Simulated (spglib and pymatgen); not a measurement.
Film: Ce(MgSi)2, P4/mmm (No. 123), a = b = 4.2402 Å, c = 5.8219 Å, α = β = γ = 90.00°.

Substrate: SrTiO3, Pm-3m (No. 221), a = b = c = 3.9127 Å, α = β = γ = 90.00°; face (110).

Task: How well do low-index faces of Ce(MgSi)2 match SrTiO3 (110)? Give a small common cell within about 3 % in length and 1 % in angle.

Result: This is not unique; one that fits is lattice matching after Zur and McGill, cells up to 250 Å², about 3 % in length and 1 % in angle, strain as put on the film; geometry alone, chemistry at the interface ignored.

```json
[
 {"film face": "(001)", "film meshes": "none", "substrate meshes": "–", "area (Å²)": "–", "side 1 (Å)": "–", "side 2 (Å)": "–", "angle (°)": "–", "strain 1 (%)": "–", "strain 2 (%)": "–"},
 {"film face": "(100)", "film meshes": "8", "substrate meshes": "9", "area (Å²)": "194.9", "side 1 (Å)": "11.74", "side 2 (Å)": "16.60", "angle (°)": "90.0", "strain 1 (%)": "+0.8", "strain 2 (%)": "-2.1"},
 {"film face": "(110)", "film meshes": "none", "substrate meshes": "–", "area (Å²)": "–", "side 1 (Å)": "–", "side 2 (Å)": "–", "angle (°)": "–", "strain 1 (%)": "–", "strain 2 (%)": "–"},
 {"film face": "(101)", "film meshes": "none", "substrate meshes": "–", "area (Å²)": "–", "side 1 (Å)": "–", "side 2 (Å)": "–", "angle (°)": "–", "strain 1 (%)": "–", "strain 2 (%)": "–"}
]
```

SrTiO3: Structure: Materials Project mp-5229, relaxed with DFT.

Coordinates from mp-19865 of the Materials Project (computed, not measured). By spglib and pymatgen, symprec 0.01 Å.
